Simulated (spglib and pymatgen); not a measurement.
Total pair distribution g(r) of the ideal crystal, all pairs weighted alike, broadened by a Gaussian of σ = 0.08 Å:

(r (Å), g(r)): (1.7, 0.00); (1.8, 0.10); (1.9, 0.98); (2.0, 2.92); (2.1, 2.48); (2.2, 0.63); (2.3, 0.63); (2.4, 1.04); (2.5, 0.97); (2.6, 0.89); (2.7, 0.92); (2.8, 1.07); (2.9, 1.61); (3.0, 2.23); (3.1, 1.51); (3.2, 0.56); (3.3, 0.42); (3.4, 0.81); (3.5, 0.90); (3.6, 1.33); (3.7, 1.11); (3.8, 0.51); (3.9, 0.73); (4.0, 0.82); (4.1, 0.71); (4.2, 0.68); (4.3, 0.59); (4.4, 0.71); (4.5, 1.07); (4.6, 1.44); (4.7, 1.62); (4.8, 1.26); (4.9, 1.17); (5.0, 1.31); (5.1, 1.26); (5.2, 1.04); (5.3, 0.74); (5.4, 0.64); (5.5, 1.04); (5.6, 1.31); (5.7, 0.89); (5.8, 0.75); (5.9, 0.68); (6.0, 0.71)

**Question.** To which candidate does the pair distribution belong?
(A) LaGaO3, Pnma (No. 62), a = 5.5887 Å, b = 7.8786 Å, c = 5.5592 Å, α = β = γ = 90.00°
(B) Tb3GaO6, Cmc2₁ (No. 36), a = 8.8789 Å, b = 11.1301 Å, c = 5.4308 Å, α = β = γ = 90.00°
(C) CaMnO3, Pnma (No. 62), a = 5.3990 Å, b = 7.5715 Å, c = 5.3334 Å, α = β = γ = 90.00°
(D) Ca(GaO2)2, Pnma (No. 62), a = 9.2394 Å, b = 3.0308 Å, c = 10.6977 Å, α = β = γ = 90.00°

**Answer.** D, Ca(GaO2)2, Pnma (No. 62), a = 9.2394 Å, b = 3.0308 Å, c = 10.6977 Å, α = β = γ = 90.00°

Other candidates: CaMnO3, DFT-relaxed, Materials Project mp-19201; Tb3GaO6, DFT-relaxed, Materials Project mp-31112; LaGaO3, DFT-relaxed, Materials Project mp-5837.

Structure: Materials Project mp-4959, relaxed with DFT. Analysis: spglib and pymatgen, 0.01 Å.
